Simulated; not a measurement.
## Straining Sb (buckled honeycomb monolayer): density functionals against G0W0

Wanted: gap changes of Sb (buckled honeycomb monolayer) under several strains (per length; ions relaxed at each).

Main program and level: unnamed code; a semilocal functional, HSE06 and G0W0, plane waves, PAW.

## (1) Set-up

The cell holds 2 atoms: 2 Sb. Cell: a = 4.128 Å, b = 4.128 Å, c = 26.500 Å, α = 90.0°, β = 90.0°, γ = 120.0°. Vacuum lies along c.

The cell is a database's relaxed one; the positions were relaxed with PBE. The runs that relaxed it are not among those shown. Spin-orbit coupling is left out unless a step names it. The Coulomb interaction is cut off across the vacuum.

## (2) Unstrained: PBE

This step: DFT, PBE, plane waves, PAW; PAW set soft_1.

input.yaml reads:

```yaml
crystal:
  lattice:
    - [4.1283865035, 0.0, 0.0]
    - [-2.0641932518, 3.5752875887, 0.0]
    - [0.0, 0.0, 26.5]
  atoms:
    - { symbol: Sb, position: [0.3333333333, 0.6666666667, 0.4692633505] }
    - { symbol: Sb, position: [0.6666666667, 0.3333333333, 0.5307366495] }
  periodic: [true, true, false]
kpoints:
  mp_grid: { grid: [6, 6, 1] }
  band_path:
    path:
      - [0.0, 0.0, 0.0]
      - [0.5, 0.0, 0.0]
      - [0.3333333333, 0.3333333333, 0.0]
      - [0.3, 0.0, 0.0]
    npoints: 1
hamiltonian:
  xc: pbe
  pseudopotentials: { kind: paw, paw: { folder: soft_1 } }
scf:
  occupations: { method: fermi_dirac, width: 0.02 }
  n_extra_bands: 4
output:
  eigenvalues: true
```

Run with:

```console
> dft run input.yaml --threads 4 --pin off --max-ram 17510MiB --backend cpu --events-out ev --progress --plain --runs-dir out
```

Numbers of over 12 decimals in the logs are rounded to 6 here.

What it wrote:

```text
scf.n_extra_bands = 4 over 15 filled bands (N_el = 30.0): the run solves 19 bands
Engine: dft, aarch64-unknown-linux-gnu
Pseudopotentials: kind: paw
Pseudopotential: Sb, paw, valence charge 15, recommended cutoff 420 eV (normal), soft_1/Sb.paw
Functional definition: PBE
  parameter kappa = 0.804
  parameter beta = 0.066725
  exchange = pbe_x(kappa = kappa, mu = beta*pi^2/3)
  correlation = pbe_c(beta = beta)
Crystal: 2 atoms, lattice volume = 391.144 Å³
Basis set: ecut = 420 eV, 7565 PW (Γ)
Bands: 19, of which v1, the nominal top of the filled ones, is band 15 counted from 1 (14 counted from 0)
Symmetry: 12 space group operations
Space group: P-3m1 (ITA 164), of the structure as read, at distance tolerance 7.3e-5 Å
k-points: 7 of 36
Non-local potential: Sb, projectors of the file, l = 0: 2, l = 1: 2, l = 2: 2, l = 3: 1
PAW form: soft (Blöchl's): semilocal exchange-correlation on the pseudo side does not see the compensation charge
PAW one-centre angular grid: Sb, 590 points (default); XC on 64 Gauss nodes
Initial density: superposition of atomic densities (neutral atoms: chi_scale 0, normalization atom)
Initial wavefunctions: pseudopotential atomic-orbital guess
Functional: x = pbe(κ = 0.804, μ = 0.219515), c = pbe(β = 0.066725)
iter 1 solved again at ethr=8.02e-4 eV; its pass at ethr=3.10e-3 eV (dr2=2.41e-1 eV) is discarded
SCF iter   1: F=—  HF=-12969.005065 eV  |F-HF|=—  |Δ(HF+E_count)|=         —  Δρ=7.74e-3  dr2=2.41e-1  ethr=8.02e-4  ⟨swp⟩=2.0  Hψ=1249  notcnv=0
preconditioner: auto → Resta (q_TF=auto, 1.778 Å⁻¹)  ε∞=1.6  [insulator: Δε(μ)=1.417 eV  Ē_g=7.970 eV  σ=0.020 eV  W_gap=1.00  n_scr=32 (ndim 8)  ℏωp=5.9 eV  f_vac=0.763  D(μ)=0.00/eV (n_scr^D=0)  ε∞_Penn≈1.6  vacuum switching on, ρ_ref=4.6e-3 e/Å³]
SCF iter   2: F=—  HF=-12968.978604 eV  |F-HF|=—  |Δ(HF+E_count)|=   2.65e-2  Δρ=4.03e-3  dr2=5.68e-2  ethr=8.02e-4  ⟨swp⟩=3.3  Hψ=203  notcnv=0
SCF iter   3: F=—  HF=-12968.975734 eV  |F-HF|=—  |Δ(HF+E_count)|=   2.87e-3  Δρ=5.46e-4  dr2=9.95e-4  ethr=1.89e-4  ⟨swp⟩=4.4  Hψ=283  notcnv=0  defer=1
SCF iter   4: F=—  HF=-12968.975586 eV  |F-HF|=—  |Δ(HF+E_count)|=   1.48e-4  Δρ=1.31e-4  dr2=5.72e-5  ethr=3.32e-6  ⟨swp⟩=3.3  Hψ=317  notcnv=0
SCF iter   5: F=—  HF=-12968.975622 eV  |F-HF|=—  |Δ(HF+E_count)|=   3.58e-5  Δρ=2.45e-5  dr2=1.94e-6  ethr=1.91e-7  ⟨swp⟩=3.9  Hψ=305  notcnv=0
SCF iter   6: F=—  HF=-12968.975625 eV  |F-HF|=—  |Δ(HF+E_count)|=   2.55e-6  Δρ=6.25e-6  dr2=1.45e-7  ethr=6.47e-9  ⟨swp⟩=3.1  Hψ=294  notcnv=0
SCF iter   7: F=-12968.975625 eV  HF=-12968.975625 eV  |F-HF|=1.39e-8  |Δ(HF+E_count)|=   6.68e-8  Δρ=1.61e-6  dr2=7.28e-9  ethr=3.33e-10  ⟨swp⟩=8.3  Hψ=503  notcnv=0
SCF 1 converged in 7 iterations: F = -12968.975625 eV  dr2 = 7.28e-9
[...]
NSCF: frozen V_eff on 4 k-points
SCF converged after 7 iterations
Free energy (F): -12968.975625 eV
Harris-Foulkes:  -12968.975625 eV  (|F-HF|=1.39e-8)
Internal energy: -12968.975625 eV  (E = F + TS)
E sigma→0 (E₀):  -12968.975625 eV
Fermi energy:    -4.202999 eV
--- Per-component energies (eV) ---
  E_band       = -757.637861
  E_kinetic    = 323.861852
  E_local      = -33812.065594  (includes V_loc(G=0)·N_el)
  E_nonlocal   = 779.367412
  E_hartree    = 16422.430264
  E_xc         = -196.378627
  E_vxc        = -179.598535  (∫ρ·V_xc dr)
  E_paw        = -9087.200803  (= ΣΔE_a)
  E_vpaw       = -714.067862  (= ΣTr[D̂ρ^β])
  E_aug_tail   = 0.000277  (compensation charges beyond the density's cutoff)
  E_ewald      = 12601.009594
  E_smearing   = -0.000000  (= −TS)
  E_closure    = 0.000000  (closes the sum)
  Σ components = -12968.975625   (vs F -12968.975625, Δ=0.00e0)
--- Band table (eV; the first three rows and the last of 7) ---
  k-point 0: bands = [... 11 lower, -11.1178, -5.3976, -4.8574, -4.8574, -3.2781, -2.0574, -2.0574, -0.5267]
  k-point 1: bands = [... 11 lower, -11.1480, -6.6167, -5.3958, -5.3124, -3.0552, -1.5750 (-1.5750°), -1.5646, -0.1900]
  k-point 2: bands = [... 11 lower, -11.7198, -7.8075, -6.1134, -5.6505, -3.5266, -1.7409, -1.2642, 0.5585]
  k-point 6: bands = [... 11 lower, -13.2901, -8.3187, -6.6092, -6.6092, -3.2845, -1.2234, -1.2234, 1.8092]
  ° read free of the cell's end (the report's vacuum.weakly_bound_levels)
```

Wall time 1.3 s (4 threads of Arm Neoverse V1, shared host); peak memory 0.53 GiB.

The column dr2 measures how far the density is from self-consistency, as an energy; F and HF (Harris–Foulkes) agree once it is small.

Numbers from this step:

```yaml
gap: 1.313 eV
valence_top_at: Γ
conduction_bottom_at: k = (0.300, 0.000, 0.000)
least_direct_gap: 1.579 eV
cell_height: 26.50 Å
thickness_between_outer_atoms: 1.629 Å
ionisation_potential_top_face: 4.857 eV
electron_affinity_top_face: 3.544 eV
```

The gap is indirect, with the least direct gap 0.27 eV higher.

## (3) Unstrained: G0W0

Now the one-shot GW correction: screening in the RPA, then the self-energy of the levels asked for. This step takes PAW set soft_1 files.

This step: G0W0 on PBE, plane waves, PAW; PAW set soft_1.

input.yaml, the sections that differ from step 2:

```yaml
kpoints:
  mp_grid: { grid: [6, 6, 1] }
scf:
  occupations: { method: fixed }
gw:
  n_empty_bands: 412
  ecut_chi: 60.0
  qp_bands: [v2, c2]
  qp_kpoints: band_edges
  screening: { model: contour_deformation }
# crystal, hamiltonian: as in step 2
# output: removed
```

What it wrote:

```text
[...]
Crystal: 2 atoms, lattice volume = 391.144 Å³
Basis set: ecut = 420 eV, 7565 PW (Γ)
Bands: 19, of which v1, the nominal top of the filled ones, is band 15 counted from 1 (14 counted from 0)
Symmetry: 12 space group operations
[...]
k-points: 7 of 36
[...]
SCF iter   7: F=-12968.975625 eV  HF=-12968.975625 eV  |F-HF|=8.87e-9  |Δ(HF+E_count)|=   2.05e-9  Δρ=1.90e-6  dr2=2.06e-8  ethr=3.33e-10  ⟨swp⟩=15.7  Hψ=880  notcnv=0
SCF 1 converged in 7 iterations: F = -12968.975625 eV  dr2 = 2.06e-8
[...]
NSCF: frozen V_eff on 7 k-points
G₀W₀ screening: q 1/7
[... further progress lines ...]
SCF converged after 7 iterations
Free energy (F): -12968.975625 eV
[...]
Internal energy: -12968.975625 eV  (E = F + TS)
E sigma→0 (E₀):  -12968.975625 eV
Fermi energy:    -4.857302 eV
[...]
--- Band table (eV; the first three rows and the last of 7) ---
  k-point 0: bands = [... 11 lower, -11.1177, -5.3975, -4.8573, -4.8573, -3.2779, -2.0573, -2.0573, -0.5267]
  k-point 1: bands = [... 11 lower, -11.1479, -6.6166, -5.3957, -5.3123, -3.0551, -1.5749 (-1.5749°), -1.5645, -0.1900]
  k-point 2: bands = [... 11 lower, -11.7196, -7.8074, -6.1133, -5.6504, -3.5265, -1.7408, -1.2641, 0.5585]
  k-point 6: bands = [... 11 lower, -13.2900, -8.3186, -6.6092, -6.6092, -3.2844, -1.2234, -1.2234, 1.8093]
  ° read free of the cell's end (the report's vacuum.weakly_bound_levels)
--- G₀W₀: contour deformation, 6 samples at zero and on the imaginary axis and 2 off it, 36 q-points, 412 empty bands' worth ---
  eigenvalues of the whole cell's RPA ε∞ on this k-mesh (on a slab, of 1 + 4πα/V) = 1.1599, 4.3191, 4.3191; static W/v taken at q = 0 is 0.456219
  bands read: the sum over 427 bands ends inside a degenerate multiplet in 2 slots, whose members it reads at an even weight; the widest, k=0: bands 427 to 428 (counted from 1) at 1/2 each
  gw.qp_kpoints: band_edges: 6 of 7 stored k-points solved, in 1 pass; an edge of the gap read off the rows below is read off those points alone
    valence top: of the k-points left out ik 5 came nearest to being solved in a further pass, in band 15 (counted from 1, as in the quasiparticle table): it holds the edge there only if its correction is more favourable than any solved in that band by at least 1.132 eV; those differ by 0.174 eV
    conduction bottom: of the k-points left out ik 5 came nearest to being solved in a further pass, in band 16 (counted from 1, as in the quasiparticle table): it holds the edge there only if its correction is more favourable than any solved in that band by at least 0.798 eV; those differ by 0.184 eV
    ik  band        ε_KS         Σx   Σc(E_QP)       V_xc       Z   E_QP_lin       E_QP  E_QP is
     0    14     -4.8573   -14.7096     0.6453   -13.6886  0.7199    -5.2383    -5.2330  root
     0    15     -4.8573   -14.7096     0.6453   -13.6886  0.7199    -5.2383    -5.2330  root
     0    16     -3.2779    -8.8566    -3.1589   -12.5112  0.7355    -2.7719    -2.7822  root
     0    17     -2.0573    -8.9190    -3.4842   -12.8981  0.6968    -1.5510    -1.5623  root
     1    14     -5.3957   -14.5293     0.8416   -13.2782  0.7139    -5.8122    -5.8052  root
     1    15     -5.3123   -12.8825     1.0884   -11.2440  0.7040    -5.8774    -5.8625  root
     1    16     -3.0551    -8.2364    -3.0969   -11.7541  0.7231    -2.6267    -2.6344  root
     1    17     -1.5749    -8.9875    -3.6857   -13.1764  0.6830    -1.0584    -1.0717  root
[...]
6    14     -6.6092   -14.1618     1.5981   -12.0644  0.6766    -7.1238    -7.1084  root
     6    15     -6.6092   -14.1618     1.5981   -12.0644  0.6766    -7.1238    -7.1084  root
     6    16     -3.2844    -6.8727    -2.9448   -10.1290  0.7229    -2.9690    -2.9730  root
     6    17     -1.2234    -7.1160    -3.6619   -11.1713  0.6859    -0.8251    -0.8300  root
```

It took 1.7 min on 4 threads; peak memory 2.8 GiB; 6.5 min of CPU time.

This step gave:

```
bands summed                                 : 427
plane waves in the screening matrix          : 435
q-points in the mesh                         : 36
G0W0 gap on the mesh                         : 2.025 eV
k of the valence top                         : 0, 0, 0
k of the conduction bottom                   : 0, 0.3333, 0
starting gap on the mesh                     : 1.331 eV
Z at the valence top                         : 0.7199
Z at the conduction bottom                   : 0.7296
least direct G0W0 gap on the computed points : 2.451 eV
```

The gap on the mesh goes from 1.33 eV to 2.03 eV, a correction of +0.69 eV. Between the two edge states, bare exchange in place of the xc potential would open the gap by 4.17 eV, and correlation takes back 3.48 eV.

## (4) Unstrained: excitons

Optical absorption needs the electron-hole interaction, solved here in a basis of vertical transitions on the mesh. The screening is rebuilt for this mesh, statically, with 183 empty bands and 90 eV, which need not match the G0W0 run that gave the shift.

This step: Bethe-Salpeter equation with static RPA screening on PBE, plane waves, PAW; PAW set soft_1.

input.yaml, the sections that differ from step 3:

```yaml
gw:
  n_empty_bands: 183
  ecut_chi: 90
  qp_bands: [v1, c1]
  qp_kpoints: []
  bse:
    transition_bands: [v3, c3]
    qp_source: scissors
    spin: singlet
    broadening: 0.05
    e_max: 5
    de: 0.05
    n_excitons: 12
    scissors: 0.871
# crystal, kpoints, hamiltonian, scf: as in step 3
```

What it wrote:

```text
[...]
Crystal: 2 atoms, lattice volume = 391.144 Å³
Basis set: ecut = 420 eV, 7565 PW (Γ)
Bands: 19, of which v1, the nominal top of the filled ones, is band 15 counted from 1 (14 counted from 0)
Symmetry: 12 space group operations
[...]
k-points: 7 of 36
[...]
SCF iter   7: F=-12968.975625 eV  HF=-12968.975625 eV  |F-HF|=8.87e-9  |Δ(HF+E_count)|=   2.05e-9  Δρ=1.90e-6  dr2=2.06e-8  ethr=3.33e-10  ⟨swp⟩=15.7  Hψ=880  notcnv=0
SCF 1 converged in 7 iterations: F = -12968.975625 eV  dr2 = 2.06e-8
[...]
G₀W₀ screening: q 1/7
[... further progress lines ...]
BSE kernel: spin channel 1/1
BSE solve: spin channel 1/1
SCF converged after 7 iterations
Free energy (F): -12968.975625 eV
[...]
Internal energy: -12968.975625 eV  (E = F + TS)
E sigma→0 (E₀):  -12968.975625 eV
Fermi energy:    -4.857302 eV
[...]
--- Band table (eV; the first three rows and the last of 7) ---
  k-point 0: bands = [... 11 lower, -11.1177, -5.3975, -4.8573, -4.8573, -3.2779, -2.0573, -2.0573, -0.5267]
  k-point 1: bands = [... 11 lower, -11.1479, -6.6166, -5.3957, -5.3123, -3.0551, -1.5749 (-1.5749°), -1.5645, -0.1900]
  k-point 2: bands = [... 11 lower, -11.7196, -7.8074, -6.1133, -5.6504, -3.5265, -1.7408, -1.2641, 0.5585]
  k-point 6: bands = [... 11 lower, -13.2900, -8.3186, -6.6092, -6.6092, -3.2844, -1.2234, -1.2234, 1.8093]
  ° read free of the cell's end (the report's vacuum.weakly_bound_levels)
--- G₀W₀: static screening alone, 36 q-points, 183 empty bands' worth ---
[...]
no quasiparticle row is asked (gw.qp_kpoints: []): no self-energy is formed
--- BSE, the full Hamiltonian: transition bands 13..18 (1-based), QP source scissors Δ = 0.8710 eV, η = 0.0500 eV ---
  direct gap over the transition bands E_g = 2.4504 eV
  independent-particle ε₂ (isotropic): the first peak in photon energy that reaches 0.5 of the largest value on the photon grid stands at 2.4500 eV
  singlet: D = 324 transitions (at most N_k N_v N_c = 36·3·3), matrices of 0.14 MB by symmetry, their asymmetry as assembled 3.06e-12
    solver: dense (324 poles)
    ε₂ (isotropic): the first peak in photon energy that reaches 0.5 of the largest value on the photon grid stands at 1.8000 eV
    lowest excitons Ω (binding E_g − Ω): Ω1 = 1.8138 eV (0.6366 eV) Ω2 = 1.8138 eV (0.6366 eV) Ω3 = 2.3041 eV (0.1463 eV)
```

Run time: 27 s. Hardware: 4 threads; peak memory 1.2 GiB.

This step gave:

| Item | Value |
| --- | --- |
| lowest singlet exciton | 1.814 eV |
| binding of the lowest state below the direct gap | 0.6366 eV |
| first strong exciton (over a fiftieth of the strongest listed) | 1.814 eV |
| direct gap of the transition levels | 2.450 eV |
| transitions in the window | 324 |

The lowest singlet stands at 1.814 eV, 0.637 eV under the least direct gap on its mesh.

## (5) Unstrained: PBE+SOC

Spin-orbit coupling can split or shift the edges; a non-collinear run measures by how much.

This step: DFT, PBE with spin-orbit coupling, plane waves, PAW; PAW set soft_1.

input.yaml reads:

```yaml
crystal:
  lattice:
    - [4.1283865035, 0.0, 0.0]
    - [-2.0641932518, 3.5752875887, 0.0]
    - [0.0, 0.0, 26.5]
  atoms:
    - { symbol: Sb, position: [0.3333333333, 0.6666666667, 0.4692633505] }
    - { symbol: Sb, position: [0.6666666667, 0.3333333333, 0.5307366495] }
  periodic: [true, true, false]
kpoints:
  mp_grid: { grid: [6, 6, 1] }
  band_path:
    path:
      - [0.0, 0.0, 0.0]
      - [0.5, 0.0, 0.0]
      - [0.3333333333, 0.3333333333, 0.0]
      - [0.3, 0.0, 0.0]
    npoints: 1
hamiltonian:
  xc: pbe
  pseudopotentials: { kind: paw_fr, paw: { folder: soft_1 } }
scf:
  occupations: { method: fermi_dirac, width: 0.02 }
  n_extra_bands: 8
magnetization:
  noncollinear: true
  spin_orbit: true
output:
  eigenvalues: true
  write_density: true
  write_potential: true
  elf: true
  volumetric_format: npy
```

What it wrote:

```text
[...]
non-collinear run that drives no moment, with spin-orbit: no starting moment large enough to seed its density (crystal.atoms[].spin), no starting occupations that ask for one, no magnetisation constraint and no magnetic field, so the semilocal B_xc is pinned to zero
Crystal: 2 atoms, lattice volume = 391.144 Å³
Basis set: ecut = 420 eV, 7565 PW (Γ)
Bands: 38, of which v1, the nominal top of the filled ones, is band 30 counted from 1 (29 counted from 0)
Symmetry: 12 space group operations + 12 with time reversal
[...]
k-points: 7 of 36
Projection manifold: j_resolved (fully-relativistic pseudo-atomic orbitals)
[...]
SCF iter   1: F=—  HF=-12973.829182 eV  |F-HF|=—  |Δ(HF+E_count)|=         —  Δρ=7.69e-3  dr2=2.41e-1  dr2_m=0.00e0 (ungated)  ethr=7.99e-4  |M|=0.00e0 ∫|m|=0.00e0 μB  |m|>n=0.0e0 m-floor=0.0e0 τ_xc=0.0e0  β_m=0.30  ⟨swp⟩=2.7  Hψ=1157  notcnv=0
[...]
SCF converged after 6 iterations
Magnetization: |M| = 0.0000 μB,  M = (+0.0000, +0.0000, +0.0000) μB
Absolute magnetization: 0.0000 μB (∫|m|)
  site 0: m = (+0.0000, +0.0000, +0.0000) μB, |m| = 0.0000 μB  (R = 1.19 Å)
  site 1: m = (+0.0000, +0.0000, +0.0000) μB, |m| = 0.0000 μB  (R = 1.19 Å)
Free energy (F): -12973.799119 eV
[...]
Internal energy: -12973.799119 eV  (E = F + TS)
E sigma→0 (E₀):  -12973.799119 eV
Fermi energy:    -4.075067 eV
[...]
--- Band table (eV; the first three rows and the last of 7) ---
  k-point 0: bands = [... 26 lower, -4.9210, -4.9210, -4.5868, -4.5868, -3.3360, -3.3360, -2.2702, -2.2702, ... 4 higher]
  k-point 1: bands = [... 26 lower, -5.5495, -5.5495, -5.1409, -5.1409, -3.0885, -3.0885, -1.6663 (-1.6663°), -1.6663 (-1.6663°), ... 4 higher]
  k-point 2: bands = [... 26 lower, -6.2019, -6.2019, -5.5799, -5.5799, -3.5275, -3.5275, -1.7525, -1.7525, ... 4 higher]
  k-point 6: bands = [... 26 lower, -6.7045, -6.7045, -6.5255, -6.5255, -3.2845, -3.2845, -1.3059, -1.3059, ... 4 higher]
  ° read free of the cell's end (the report's vacuum.weakly_bound_levels)
```

It took 9.3 s on 4 threads; peak memory 1.3 GiB.

Numbers from this step:

```
gap                             : 1.041 eV
valence top at                  : Γ
conduction bottom at            : k = (0.300, 0.000, 0.000)
least direct gap                : 1.251 eV
cell height                     : 26.50 Å
thickness between outer atoms   : 1.629 Å
ionisation potential (top face) : 4.587 eV
electron affinity (top face)    : 3.546 eV
```

The gap stands −0.27 eV against PBE.

## (6) Unstrained: HSE06

The screened hybrid is the usual rung above semilocal functionals: a quarter of exact exchange, cut off beyond a few ångström.

This step: DFT, HSE06, plane waves, PAW; PAW set soft_1.

input.yaml, the sections that differ from step 5:

```yaml
hamiltonian:
  xc: hse06
  pseudopotentials: { kind: paw, paw: { folder: soft_1 } }
scf:
  occupations: { method: fixed }
  n_extra_bands: 4
output:
  eigenvalues: true
# crystal, kpoints: as in step 5
# magnetization: removed
```

What it wrote:

```text
[...]
davidson cushion auto → on  (no smearing: the cushion is to keep the highest requested band from converging to the state above it; pin scf.eigensolver.cushion to override)
Crystal: 2 atoms, lattice volume = 391.144 Å³
Basis set: ecut = 420 eV, 7565 PW (Γ)
Bands: 19, of which v1, the nominal top of the filled ones, is band 15 counted from 1 (14 counted from 0)
Symmetry: 12 space group operations
[...]
k-points: 7 of 36
[...]
--- Band table (eV; the first three rows and the last of 7) ---
  k-point 0: bands = [... 11 lower, -12.0484, -5.8076, -5.2323, -5.2323, -3.0278, -1.8089, -1.8089, -0.4293]
  k-point 1: bands = [... 11 lower, -12.0641, -7.1294, -5.8177, -5.7245, -2.8754, -1.2754, -1.2547, -0.0722]
  k-point 2: bands = [... 11 lower, -12.6899, -8.4832, -6.6151, -6.0882, -3.4089, -1.4893, -0.9333, 0.6962]
  k-point 6: bands = [... 11 lower, -14.4680, -9.0373, -7.1606, -7.1606, -3.1564, -0.9072, -0.9072, 2.0302]
  the weakly bound empty levels are not read free of the cell's end (exact_exchange)
[key lines of the parts left out:]
Free energy (F): -12977.476042 eV
Fermi energy:    -5.232273 eV
```

Wall time 60 s (4 threads); peak memory 4.9 GiB; 3.8 min of CPU time.

Numbers from this step:

```
gap                             : 1.813 eV
valence top at                  : Γ
conduction bottom at            : k = (0.300, 0.000, 0.000)
least direct gap                : 2.204 eV
ionisation potential (top face) : 5.232 eV
electron affinity (top face)    : 3.420 eV
```

The gap stands +0.50 eV against PBE.

(Continued in part 2 of 4.)

[Paths, hosts, dates, memory and timing lines, banners, echoed tables and standing remarks are left out of the program output.]

[Logs are printed without paths, hosts, clocks, repeated set-up lines and the standing remarks that a program may print on its own settings, such as how far it seeks lower states.]

[Runs of the session that timed out or met a known fault of the program may be left out.]

[Cells called generated may have been cut or substituted from an entry of the Crystallography Open Database or the Materials Project.]

[Hosts, paths, dates, database ids (printed as entryN), source tags and the programs' standing remarks are cut or masked in the printed files.]
